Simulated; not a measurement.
# Molecules with thiolate ends between Au (111), pyramid

Which backbones conduct best with these anchors?

**Method.** Plane waves with PAW datasets, PBE, no spin-orbit coupling. The bridge and the tips are relaxed, the rest of the electrodes held; T(E) comes from matching to semi-infinite leads, and G is the program's own average at 300 K. Faces are 3×3 cells of 89 metal atoms in all. The error column is the largest term of the program's estimate.

Results:

```
                    backbone  G (G₀)  error term of G (%)  gap of the free, hydrogen-closed molecule (eV)  angle between ring planes (°)
           2,6-anthraquinone  0.0047                  148                                            2.09                              -
       meta diethynylbenzene  0.0072                   36                                            3.21                              -
              meta-phenylene   0.019                  314                                            3.84                              -
           para-terphenylene   0.034                  317                                            2.86                             33
phenylene ethynylene 3 rings    0.05                  137                                            3.02                             10
            4,4'-biphenylene    0.12                  210                                            3.10                             32
phenylene ethynylene 2 rings    0.14                   59                                            3.33                             11
              2,6-anthracene    0.18                   56                                            2.06                              -
               1,4-phenylene    0.28                  331                                            3.44                              -
       para diethynylbenzene    0.31                   19                                            2.89                              -
```

**Reading.** The conductance runs from 0.0047 G₀ (2,6-anthraquinone) to 0.31 G₀ (para diethynylbenzene), a factor of 67. Rows within a factor of 1.5 of the best: 1,4-phenylene and para diethynylbenzene; the error terms don't order them.

Caveats: One built geometry a row, whose anchor torsions and contact lengths can move G severalfold; rows with an error term over 50 % are rough, and junctions over 400 %, saturated chains with a gauche kink, phenylene ethynylenes twisted by over 30°, acetylide ends, chain electrodes and runs without the program's own G are left out. Semilocal functionals put frontier levels too near the Fermi level, so values are too high as a rule, most of all where a resonance reaches the Fermi level. No row is spin-polarised. Runs on some systems are kept out of this data set and are not in the table, so it may lack members of the series.

Wall times in the study that this comes from, which may hold more runs than are used here (PBE, cutoff 420 eV), on shared hosts:

| run | formula | atoms | k-mesh | hardware | runs | wall time |
| --- | --- | --- | --- | --- | --- | --- |
| relaxation of atoms | various | 14 to 38 | 1×1×1 | 1 × NVIDIA GB200 with 16 threads of Arm Neoverse V2 | 9 | 4.6 to 11 s each |
| SCF, transmission and DOS | various | 101 to 125 | 4×4×1 | 1 × NVIDIA GB200 with 16 threads of Arm Neoverse V2 | 9 | 8.6 to 10 min each |
| relaxation of atoms | H5C7S | 26 | 1×1×1 | 1 × NVIDIA GB200 (shared by up to 2 runs) with 16 threads of Arm Neoverse V2 | 1 | 6.4 s |
| SCF, transmission and DOS | H8Au89C14S2 | 113 | 4×4×1 | 1 × NVIDIA GB200 (shared by up to 2 runs) with 16 threads of Arm Neoverse V2 | 1 | 13 min |

[Logs are printed without paths, hosts, clocks, repeated set-up lines and the standing remarks that a program may print on its own settings, such as how far it seeks lower states.]
